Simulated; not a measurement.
# BaSrYSbO6 (F-43m): G0W0 under other settings

Aim: change settings of a G0W0 run on BaSrYSbO6 (F-43m) and see what moves.

Program: an electronic-structure code. Level of theory: G0W0 on PBE, plane waves, PAW; PAW set soft_1. Results are calculated unless marked as measured.

## (1) Starting point

Symmetry: F-43m, No. 216, cubic system. Conventional cell: a = 8.465 Å, b = 8.465 Å, c = 8.465 Å, α = 90.00°, β = 90.00°, γ = 90.00°. Ba has 12 O at 2.99 Å nearest. Nearest to Sr lie 12 O at 2.99 Å. Nearest to Y lie 6 O at 2.23 Å. Nearest to Sb lie 6 O at 2.01 Å. Nearest to O lie 1 Sb at 2.01 Å and 1 Y at 2.23 Å and 2 Sr at 2.99 Å and 2 Ba at 2.99 Å. Farther neighbours and most contacts between anions are not listed.

Coordinates:

```cif
data_structure
_symmetry_space_group_name_H-M 'F-43m'
_symmetry_Int_Tables_number 216
_cell_length_a 8.4652
_cell_length_b 8.4652
_cell_length_c 8.4652
_cell_angle_alpha 90.000
_cell_angle_beta 90.000
_cell_angle_gamma 90.000
_cell_volume 606.61
loop_
_atom_site_label
_atom_site_type_symbol
_atom_site_symmetry_multiplicity
_atom_site_Wyckoff_symbol
_atom_site_fract_x
_atom_site_fract_y
_atom_site_fract_z
_atom_site_occupancy
Ba1 Ba 4 d 0.25000 0.25000 0.75000 1
Sr1 Sr 4 c 0.25000 0.25000 0.25000 1
Y1 Y 4 b 0.50000 0.00000 0.00000 1
Sb1 Sb 4 a 0.00000 0.00000 0.00000 1
O1 O 24 f 0.23692 0.00000 0.00000 1
```

The cell and positions are those that the Materials Project relaxed with its own functionals (PBE, PBE+U or r2SCAN), kept fixed. Spin-orbit coupling is left out unless a step names it.

## (2) The base run: 2×2×2 mesh, 386 empty bands, screening to 108 eV, PAW set soft_1 files

G0W0 replaces the xc potential by the self-energy, built once from these orbitals. Only a window of levels is corrected, while the sums run over the empty bands that the input names. This step takes PAW set soft_1 files.

The input, input.yaml:

```yaml
crystal:
  lattice:
    - [0.0, 4.23260211, 4.23260211]
    - [4.23260211, 0.0, 4.23260211]
    - [4.23260211, 4.23260211, 0.0]
  atoms:
    - { symbol: Ba, position: [0.25, 0.25, 0.25] }
    - { symbol: Sr, position: [0.75, 0.75, 0.75] }
    - { symbol: "Y", position: [0.5, 0.5, 0.5] }
    - { symbol: Sb, position: [0.0, 0.0, 0.0] }
    - { symbol: O, position: [0.76308336, 0.23691664, 0.23691664] }
    - { symbol: O, position: [0.23691664, 0.76308336, 0.76308336] }
    - { symbol: O, position: [0.76308336, 0.76308336, 0.23691664] }
    - { symbol: O, position: [0.23691664, 0.23691664, 0.76308336] }
    - { symbol: O, position: [0.23691664, 0.76308336, 0.23691664] }
    - { symbol: O, position: [0.76308336, 0.23691664, 0.76308336] }
kpoints:
  mp_grid: { grid: [2, 2, 2] }
hamiltonian:
  xc: pbe
  pseudopotentials: { kind: paw, paw: { folder: soft_1 } }
scf:
  occupations: { method: fixed }
gw:
  n_empty_bands: 386
  ecut_chi: 108
  qp_bands: [v3, c3]
  qp_kpoints: band_edges
  screening: { model: contour_deformation }
```

Started as:

```
dft run input.yaml --threads 2 --pin off --max-ram 92160MiB --backend cuda --events-out ev --progress --plain --runs-dir out --devices 1 --max-vram 13GiB
```

Numbers of over 12 decimals in the logs are rounded to 6 here.

The log of the run:

```text
GPUs: using 1 of 1 available (devices: 1).
Engine: dft, x86_64-unknown-linux-gnu
Pseudopotentials: kind: paw
Pseudopotential: Ba, paw, valence charge 10, recommended cutoff 420 eV (normal), soft_1/Ba.paw
Pseudopotential: Sr, paw, valence charge 10, recommended cutoff 420 eV (normal), soft_1/Sr.paw
Pseudopotential: Y, paw, valence charge 11, recommended cutoff 420 eV (normal), soft_1/Y.paw
Pseudopotential: Sb, paw, valence charge 15, recommended cutoff 420 eV (normal), soft_1/Sb.paw
Pseudopotential: O, paw, valence charge 6, recommended cutoff 420 eV (normal), soft_1/O.paw
Functional definition: PBE
  parameter kappa = 0.804
  parameter beta = 0.066725
  exchange = pbe_x(kappa = kappa, mu = beta*pi^2/3)
  correlation = pbe_c(beta = beta)
device memory: the entry about to start is reckoned to put 2.5 GiB on a device that reports 42.3 GiB free (of which the cap on the GPU budget leaves the run 13.0 GiB)
GPU FFT provider: cuFFT
GPU libraries: cuBLAS 13.8.2, cuFFT 12.4.0, cuSOLVER 12.3.4
Crystal: 10 atoms, lattice volume = 151.653 Å³
Basis set: ecut = 420 eV, 2975 PW (Γ)
Bands: 51, of which v1, the nominal top of the filled ones, is band 41 counted from 1 (40 counted from 0)
Symmetry: 24 space group operations
Space group: F-43m (ITA 216), of the structure as read, at distance tolerance 5.3e-5 Å
k-points: 3 of 8
Non-local potential: Ba, projectors of the file, l = 0: 3, l = 1: 2, l = 2: 2, l = 3: 2
Non-local potential: Sr, projectors of the file, l = 0: 3, l = 1: 2, l = 2: 2
Non-local potential: Y, projectors of the file, l = 0: 3, l = 1: 2, l = 2: 2, l = 3: 1
Non-local potential: Sb, projectors of the file, l = 0: 2, l = 1: 2, l = 2: 2, l = 3: 1
Non-local potential: O, projectors of the file, l = 0: 2, l = 1: 2, l = 2: 1
PAW form: soft (Blöchl's): semilocal exchange-correlation on the pseudo side does not see the compensation charge
PAW one-centre angular grid: Ba, 194 points (default); XC on 64 Gauss nodes
PAW one-centre angular grid: Sr, 110 points (default); XC on 64 Gauss nodes
PAW one-centre angular grid: Y, 590 points (default); XC on 64 Gauss nodes
PAW one-centre angular grid: Sb, 590 points (default); XC on 64 Gauss nodes
PAW one-centre angular grid: O, 110 points (default); XC on 64 Gauss nodes
Initial density: superposition of atomic densities (chi_scale 0.1, normalization cell, long waves kept (reshape's long-wave potential 0.01 eV rms))
Initial wavefunctions: pseudopotential atomic-orbital guess
GPU buffer pool allocated for 91125 grid points (all kernels)
GPU transforms: local potential and band sums: pruned to the plane-wave sphere, on 45×45×45
Functional: x = pbe(κ = 0.804, μ = 0.219515), c = pbe(β = 0.066725)
[...]
NSCF: frozen V_eff on 1 k-points
device memory: the entry about to start is reckoned to put 1.1 GiB on a device that reports 55.2 GiB free (of which the cap on the GPU budget leaves the run 13.0 GiB)
NSCF: frozen V_eff on 1 k-points
SCF converged after 9 iterations
Free energy (F): -23243.166049 eV
Harris-Foulkes:  -23243.166049 eV  (|F-HF|=3.03e-9)
Internal energy: -23243.166049 eV  (E = F + TS)
E sigma→0 (E₀):  -23243.166049 eV
Fermi energy:    8.859214 eV
--- Per-component energies (eV) ---
  E_band       = -299.290329
  E_kinetic    = 1888.968290
  E_local      = -5200.269225  (includes V_loc(G=0)·N_el)
  E_nonlocal   = 1060.038662
  E_hartree    = 1916.602665
  E_xc         = -1084.871008
  E_vxc        = -1134.455951  (∫ρ·V_xc dr)
  E_paw        = -16226.588796  (= ΣΔE_a)
  E_vpaw       = -746.783569  (= ΣTr[D̂ρ^β])
  E_aug_tail   = 0.004746  (compensation charges beyond the density's cutoff)
  E_ewald      = -5597.051384
  E_smearing   = -0.000000  (= −TS)
  E_closure    = 0.000000  (closes the sum)
  Σ components = -23243.166049   (vs F -23243.166049, Δ=0.00e0)
--- Band table (eV) ---
  k-point 0: bands = [... 37 lower, 8.2050, 8.8592, 8.8592, 8.8592, 12.4116, 13.6700, 13.6700, 14.1699, ... 6 higher]
  k-point 1: bands = [... 37 lower, 8.1990, 8.4203, 8.4203, 8.4932, 14.0850, 14.4899, 14.4899, 14.5014, ... 6 higher]
  k-point 2: bands = [... 37 lower, 7.7093, 7.9230, 7.9230, 8.8058, 12.8256, 14.9686, 15.1645, 15.1649, ... 6 higher]
--- G₀W₀: contour deformation, 6 samples at zero and on the imaginary axis and 1 off it, 8 q-points, 386 empty bands' worth ---
  eigenvalues of the whole cell's RPA ε∞ on this k-mesh (on a slab, of 1 + 4πα/V) = 4.3510, 4.3510, 4.3510; static W/v taken at q = 0 is 0.229833
  bands read: the sum over 427 bands ends inside a degenerate multiplet in 1 slot, whose members it reads at an even weight; the widest, k=0: bands 427 to 429 (counted from 1) at 1/3 each
  gw.qp_kpoints: band_edges: 3 of 3 stored k-points solved, in 1 pass; an edge of the gap read off the rows below is read off those points alone
    ik  band        ε_KS         Σx   Σc(E_QP)       V_xc       Z   E_QP_lin       E_QP  E_QP is
     0    39      8.8592   -26.0163     4.8547   -20.5107  0.7510     8.2025     8.2083  root
     0    40      8.8592   -26.0163     4.8547   -20.5107  0.7510     8.2025     8.2083  root
     0    41      8.8592   -26.0163     4.8547   -20.5107  0.7510     8.2025     8.2083  root
     0    42     12.4116   -12.0920    -3.8742   -16.9405  0.8135    13.3939    13.3859  root
     0    43     13.6700    -5.9516    -4.2014   -10.8821  0.8341    14.4043    14.3992  root
     0    44     13.6700    -5.9516    -4.2014   -10.8821  0.8341    14.4043    14.3992  root
     1    39      8.4203   -25.6060     4.7141   -20.2076  0.7528     7.7296     7.7361  root
     1    40      8.4203   -25.6060     4.7141   -20.2076  0.7528     7.7296     7.7361  root
[...]
2    41      8.8058   -25.8304     4.8171   -20.3534  0.7514     8.1399     8.1459  root
     2    42     12.8256   -14.8524    -3.9493   -20.1595  0.8028    14.1999    14.1834  root
     2    43     14.9686    -9.2063    -4.7420   -15.0814  0.8060    16.1174    16.1016  root
     2    44     15.1645    -8.6284    -4.1507   -13.8418  0.8123    16.2401    16.2272  root
```

Run time: 9.5 s. Hardware: 1 × NVIDIA H100 80GB HBM3 (shared by 6 runs) with 2 threads of AMD EPYC 7R13 (Zen 3), shared host; peak memory 1.2 GiB; 8.6 s of CPU time.

The column dr2 measures how far the density is from self-consistency, as an energy; F and HF (Harris–Foulkes) agree once it is small.

This step gave:

- bands summed: 427
- RPA ε∞ on this mesh (eigenvalues): 4.351, 4.351, 4.351
- plane waves in the screening matrix: 387
- q-points in the mesh: 8
- G0W0 gap on the mesh: 5.178 eV
- k of the valence top: 0, 0, 0
- k of the conduction bottom: 0, 0, 0
- starting gap on the mesh: 3.552 eV
- Z at the valence top: 0.7510
- Z at the conduction bottom: 0.8135
- least direct G0W0 gap on the computed points: 5.178 eV

The gap on the mesh goes from 3.55 eV to 5.18 eV, a correction of +1.63 eV. Between the two edge states, bare exchange in place of the xc potential would open the gap by 10.35 eV, and correlation takes back 8.73 eV.

## (3) Variant: guard bands

Edit input.yaml of step 2 so:

```diff
@@ -24,4 +24,4 @@
 gw:
-  n_empty_bands: 386
-  ecut_chi: 108
+  n_empty_bands: 246
+  ecut_chi: 80
   qp_bands: [v3, c3]
@@ -29 +29,2 @@
   screening: { model: contour_deformation }
+  n_guard_bands: 0
```

The log of the run:

```text
GPUs: using 1 of 1 available (devices: 1).
[...]
GPU FFT provider: cuFFT
GPU libraries: cuBLAS 13.8.2, cuFFT 12.4.0, cuSOLVER 12.3.4
Crystal: 10 atoms, lattice volume = 151.653 Å³
Basis set: ecut = 420 eV, 2975 PW (Γ)
Bands: 51, of which v1, the nominal top of the filled ones, is band 41 counted from 1 (40 counted from 0)
[... 1 set-up line left out ...]
[...]
k-points: 3 of 8
[...]
GPU buffer pool allocated for 91125 grid points (all kernels)
[...]
SCF iter   1: F=—  HF=-23245.955981 eV  |F-HF|=—  |Δ(HF+E_count)|=         —  Δρ=5.83e-2  dr2=1.06e1  ethr=3.10e-3  ⟨swp⟩=5.3  Hψ=582  notcnv=0  defer=20
[...]
SCF iter   9: F=-23243.166049 eV  HF=-23243.166049 eV  |F-HF|=3.03e-9  |Δ(HF+E_count)|=   7.97e-8  Δρ=2.23e-6  dr2=8.26e-9  ethr=1.22e-10  ⟨swp⟩=15.0  Hψ=793  notcnv=0
SCF 1 converged in 9 iterations: F = -23243.166049 eV  dr2 = 8.26e-9
[...]
NSCF: frozen V_eff on 3 k-points
[...]
G₀W₀ screening: q 1/3
[... further progress lines ...]
[...]
SCF converged after 9 iterations
Free energy (F): -23243.166049 eV
[...]
Internal energy: -23243.166049 eV  (E = F + TS)
E sigma→0 (E₀):  -23243.166049 eV
Fermi energy:    8.859214 eV
[...]
--- Band table (eV) ---
  k-point 0: bands = [... 37 lower, 8.2050, 8.8592, 8.8592, 8.8592, 12.4116, 13.6700, 13.6700, 14.1699, ... 6 higher]
  k-point 1: bands = [... 37 lower, 8.1990, 8.4203, 8.4203, 8.4932, 14.0850, 14.4899, 14.4899, 14.5014, ... 6 higher]
  k-point 2: bands = [... 37 lower, 7.7093, 7.9230, 7.9230, 8.8058, 12.8256, 14.9686, 15.1645, 15.1649, ... 6 higher]
[...]
0    39      8.8592   -26.0163     4.9912   -20.5107  0.7537     8.3412     8.3448  root
     0    40      8.8592   -26.0163     4.9912   -20.5107  0.7537     8.3412     8.3448  root
     0    41      8.8592   -26.0163     4.9912   -20.5107  0.7537     8.3412     8.3448  root
     0    42     12.4116   -12.0920    -3.7651   -16.9405  0.8163    13.5052    13.4950  root
     0    43     13.6700    -5.9516    -4.1200   -10.8821  0.8345    14.4870    14.4805  root
     0    44     13.6700    -5.9516    -4.1200   -10.8821  0.8345    14.4870    14.4805  root
     1    39      8.4203   -25.6060     4.8515   -20.2076  0.7554     7.8694     7.8735  root
     1    40      8.4203   -25.6060     4.8515   -20.2076  0.7554     7.8694     7.8735  root
[...]
2    41      8.8058   -25.8304     4.9526   -20.3534  0.7541     8.2777     8.2814  root
     2    42     12.8256   -14.8524    -3.7648   -20.1595  0.8060    14.3901    14.3679  root
     2    43     14.9686    -9.2063    -4.6192   -15.0814  0.8067    16.2444    16.2244  root
     2    44     15.1645    -8.6284    -4.0342   -13.8418  0.8133    16.3600    16.3437  root
```

The job ended after 6.4 s (1 × NVIDIA H100 80GB HBM3 (shared by 6 runs) with 2 threads; peak memory 1.2 GiB).

The G0W0 gap on the mesh is 5.150 eV.

Against the base:

```tsv
setting	base	variant
empty bands	386	246
screening cutoff (eV)	108	80
n guard bands	-	0
```

```tsv
quantity	variant	base
starting gap on the mesh	3.552	3.552
G0W0 gap on the mesh	5.150	5.178
least direct G0W0 gap on the computed points	5.150	5.178
Z at the valence top	0.754	0.751
Z at the conduction bottom	0.816	0.814
```

## (4) Variant: wider window of levels

Edit input.yaml of step 3 so:

```diff
@@ -24,7 +24,6 @@
 gw:
-  n_empty_bands: 246
-  ecut_chi: 80
-  qp_bands: [v3, c3]
-  qp_kpoints: band_edges
+  n_empty_bands: 344
+  ecut_chi: 100
+  qp_bands: [v6, c4]
+  qp_kpoints: [[0, 0, 0]]
   screening: { model: contour_deformation }
-  n_guard_bands: 0
```

The log of the run:

```text
GPUs: using 1 of 1 available (devices: 1).
[...]
GPU FFT provider: cuFFT
GPU libraries: cuBLAS 13.8.2, cuFFT 12.4.0, cuSOLVER 12.3.4
Crystal: 10 atoms, lattice volume = 151.653 Å³
Basis set: ecut = 420 eV, 2975 PW (Γ)
Bands: 51, of which v1, the nominal top of the filled ones, is band 41 counted from 1 (40 counted from 0)
[... 1 set-up line left out ...]
[...]
k-points: 3 of 8
[...]
GPU buffer pool allocated for 91125 grid points (all kernels)
[...]
SCF iter   1: F=—  HF=-23245.955981 eV  |F-HF|=—  |Δ(HF+E_count)|=         —  Δρ=5.83e-2  dr2=1.06e1  ethr=3.10e-3  ⟨swp⟩=5.3  Hψ=582  notcnv=0  defer=20
[...]
SCF iter   9: F=-23243.166049 eV  HF=-23243.166049 eV  |F-HF|=3.03e-9  |Δ(HF+E_count)|=   7.97e-8  Δρ=2.23e-6  dr2=8.26e-9  ethr=1.22e-10  ⟨swp⟩=15.0  Hψ=793  notcnv=0
SCF 1 converged in 9 iterations: F = -23243.166049 eV  dr2 = 8.26e-9
[...]
G₀W₀ screening: q 1/3
[... further progress lines ...]
[...]
SCF converged after 9 iterations
Free energy (F): -23243.166049 eV
[...]
Internal energy: -23243.166049 eV  (E = F + TS)
E sigma→0 (E₀):  -23243.166049 eV
Fermi energy:    8.859214 eV
[...]
--- Band table (eV) ---
  k-point 0: bands = [... 37 lower, 8.2050, 8.8592, 8.8592, 8.8592, 12.4116, 13.6700, 13.6700, 14.1699, ... 6 higher]
  k-point 1: bands = [... 37 lower, 8.1990, 8.4203, 8.4203, 8.4932, 14.0850, 14.4899, 14.4899, 14.5014, ... 6 higher]
  k-point 2: bands = [... 37 lower, 7.7093, 7.9230, 7.9230, 8.8058, 12.8256, 14.9686, 15.1645, 15.1649, ... 6 higher]
[...]
0    36      8.2050   -25.6632     4.7805   -20.2343  0.7526     7.5507     7.5566  root
     0    37      8.2050   -25.6632     4.7805   -20.2343  0.7526     7.5507     7.5566  root
     0    38      8.2050   -25.6632     4.7805   -20.2343  0.7526     7.5507     7.5566  root
     0    39      8.8592   -26.0163     4.8942   -20.5107  0.7518     8.2427     8.2478  root
     0    40      8.8592   -26.0163     4.8942   -20.5107  0.7518     8.2427     8.2478  root
     0    41      8.8592   -26.0163     4.8942   -20.5107  0.7518     8.2427     8.2478  root
     0    42     12.4116   -12.0920    -3.8480   -16.9405  0.8142    13.4207    13.4121  root
     0    43     13.6700    -5.9516    -4.1827   -10.8821  0.8341    14.4233    14.4178  root
     0    44     13.6700    -5.9516    -4.1827   -10.8821  0.8341    14.4233    14.4178  root
     0    45     14.1699    -7.8179    -4.5837   -13.3989  0.8202    15.1781    15.1672  root
```

Elapsed: 7 s, on 1 × NVIDIA H100 80GB HBM3 (shared by 6 runs) with 2 threads; peak memory 1.2 GiB.

Absolute levels on the run's own zero. QP, by row:

```tsv
k index	band	KS (eV)	Sigma_x (eV)	Sigma_c (eV)	Vxc (eV)	Z	QP linearised (eV)	QP (eV)	source	doubts
0	36	8.205	-25.66	4.78	-20.23	0.7526	7.551	7.557	root	
0	37	8.205	-25.66	4.78	-20.23	0.7526	7.551	7.557	root	
0	38	8.205	-25.66	4.78	-20.23	0.7526	7.551	7.557	root	
0	39	8.859	-26.02	4.894	-20.51	0.7518	8.243	8.248	root	
0	40	8.859	-26.02	4.894	-20.51	0.7518	8.243	8.248	root	
0	41	8.859	-26.02	4.894	-20.51	0.7518	8.243	8.248	root	
0	42	12.41	-12.09	-3.848	-16.94	0.8142	13.42	13.41	root	
0	43	13.67	-5.952	-4.183	-10.88	0.8341	14.42	14.42	root	
0	44	13.67	-5.952	-4.183	-10.88	0.8341	14.42	14.42	root	
0	45	14.17	-7.818	-4.584	-13.4	0.8202	15.18	15.17	root
```

Against the base:

```tsv
setting	base	variant
empty bands	386	344
screening cutoff (eV)	108	100
levels asked	v3 to c3	v6 to c4
points asked	band edges	[[0, 0, 0]]
```

## (5) What came out

| Property | Result |
| --- | --- |
| base | 5.18 eV, 9.5 s |
| guard bands | 5.15 eV, 6.4 s |
| wider window of levels | direct gap at the listed points 5.16 eV, 7 s |

In words: Guard bands: the gap moves by −0.03 eV. The variant differs from the base in empty bands, screening cutoff and n guard bands together, so the change can't be laid to one of them. Wider window of levels: only the listed points were computed; the least direct gap there is 5.16 eV, with empty bands, screening cutoff, levels asked and points asked changed against the base. All runs here use a coarse mesh and modest cutoffs; they test settings and are not final values. The 2×2×2 mesh is coarse for this cell (its supercell is 12 Å along the shortest edge). The RPA ε∞ on it, from the PBE start, is 4.35; such meshes misread the long-range screening, most where the gap is narrow. The many-body steps are scalar-relativistic: spin-orbit coupling is not in them.

[Paths, hosts, dates, memory and timing lines, banners, echoed tables and standing remarks are left out of the program output.]

[Logs are printed without paths, hosts, clocks, repeated set-up lines and the standing remarks that a program may print on its own settings, such as how far it seeks lower states.]

[Runs of the session that timed out or met a known fault of the program may be left out.]

[Cells called generated may have been cut or substituted from an entry of the Crystallography Open Database or the Materials Project.]

[Hosts, paths, dates, database ids (printed as entryN), source tags and the programs' standing remarks are cut or masked in the printed files.]
